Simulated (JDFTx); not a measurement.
System: HfOs(100) (Pm-3m bulk; lattice of mp-11452, not re-optimised at this level), 1x1 cell of 5 atoms in 5 planes (Hf outermost, slab composition Hf3Os2), area 10.52 Å² a face, 6.3 Å between the outermost planes in a cell 22.5 Å high; k mesh 6×6×1, Fermi width 0.01 Ha, no spin polarisation. Whether this polymorph is the ambient one wasn't checked. Neither spin polarisation nor a larger cell was tried.

Profiles through the double layer of this slab, charged, in SCCS (g09 parameters), water, 1 M KF; PBE, GBRV ultrasoft potentials, plane waves to 20/100 Ha, JDFTx (a modified build). z is the height above the outermost atoms, φ the plane-averaged electrostatic potential energy of an electron (zero in the bulk liquid), ρ_b the bound charge of solvent and ions, s the cavity shape function (0 in the solid, 1 in the liquid).

```tsv
z (Å)	n (e/Å³)	s	φ (eV)	ρ_b (10⁻³ e/Å³)
0.82	0.1984	0.00	-3.700	0.00
1.28	0.0607	0.00	-2.380	0.00
1.75	0.0292	0.00	-0.797	0.00
2.22	0.0141	0.00	-0.066	0.06
2.69	0.0064	0.00	0.081	1.98
3.16	0.0028	0.08	0.037	3.73
3.63	0.0012	0.76	0.025	1.53
4.10	0.0005	1.00	0.022	0.57
4.57	0.0002	1.00	0.019	0.24
5.03	0.0001	1.00	0.016	0.10
5.50	0.0000	1.00	0.014	0.05
5.97	0.0000	1.00	0.012	0.02
6.44	0.0000	1.00	0.010	0.01
6.91	0.0000	1.00	0.009	0.01
7.38	0.0000	1.00	0.008	0.01
7.85	0.0000	1.00	0.007	0.00
```

Is the electrode positively or negatively charged, and roughly by how much?

Negatively: σ = -6.3 μC/cm² per face. The liquid's bound charge is of the opposite sign overall, and far from the surface φ decays with the screening length (3.0 Å).
